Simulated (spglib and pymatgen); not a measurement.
Space group Pm-3m (No. 221); a = b = c = 4.9170 Å, α = β = γ = 90.00°

```
atom  site  symmetry       x       y       z
----  ----  --------  ------  ------  ------
Yb      1a      m-3m  0.0000  0.0000  0.0000
Pb      3c    4/mm.m  0.0000  0.5000  0.5000
```

Question: Do the factor-group analysis of the Γ-point phonons.

Answer: Point group m-3m, 4 atoms in the primitive cell, 12 modes. Γ = 3T1u + T2u. Acoustic: T1u. IR active: 2T1u. Raman active: none. Silent: T2u. (Labels as in phonopy's character tables, standard setting.)

Question: State what symmetry allows for the dielectric, piezoelectric and elastic tensors.

Answer: 
- Point group: m-3m
- Centre of inversion: yes
- Chiral (Sohncke) group: no
- Spontaneous polarisation: forbidden
- Dielectric tensor: 1 independent; non-zero ε11, ε22, ε33
- Piezoelectric tensor: all zero
- Elastic tensor: 3 independent; non-zero C11, C12, C13, C22, C23, C33, C44, C55, C66

(Cartesian frame: a along x, b in the xy plane; Voigt indices.)

The structure is the DFT-relaxed one (GGA, GGA+U or r2SCAN) of Materials Project entry mp-21430. By spglib and pymatgen, symprec 0.01 Å.
